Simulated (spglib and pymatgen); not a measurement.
Simulated powder pattern, Cu Kα, λ = 1.54184 Å (kinematic, ideal powder, no thermal factors, no anomalous dispersion; the 14 strongest lines at most, above 1 %, up to 2θ = 90°):

```
2θ (°)  I/Imax (%)
------  ----------
21.98           19
31.26          100
34.94          100
36.63           39
37.66           19
40.08           27
40.18           37
40.98           45
41.58           19
44.82           18
47.60           20
56.12           23
67.07           20
67.44           21
```

Problem. Which structure gives this pattern?
A) Yb2Ge6Pt, Amm2 (No. 38), a = 4.2852 Å, b = 3.9077 Å, c = 22.4723 Å, α = β = γ = 90.00°
B) YbSnPt, P-62m (No. 189), a = b = 7.4994 Å, c = 4.0681 Å, α = β = 90.00°, γ = 120.00°
C) YbIn2Pt, Cmcm (No. 63), a = 4.4043 Å, b = 10.2994 Å, c = 8.0882 Å, α = β = γ = 90.00°
D) YbInPt, P-62m (No. 189), a = b = 7.5895 Å, c = 4.0183 Å, α = β = 90.00°, γ = 120.00°

Solution. C, YbIn2Pt, Cmcm (No. 63), a = 4.4043 Å, b = 10.2994 Å, c = 8.0882 Å, α = β = γ = 90.00°

Other candidates: YbSnPt, DFT-relaxed, Materials Project mp-22779; YbInPt, DFT-relaxed, Materials Project mp-1078378; Yb2Ge6Pt, DFT-relaxed, Materials Project mp-1092256.

Coordinates from mp-1078504 of the Materials Project (computed, not measured). Worked out with spglib and pymatgen to 0.01 Å.
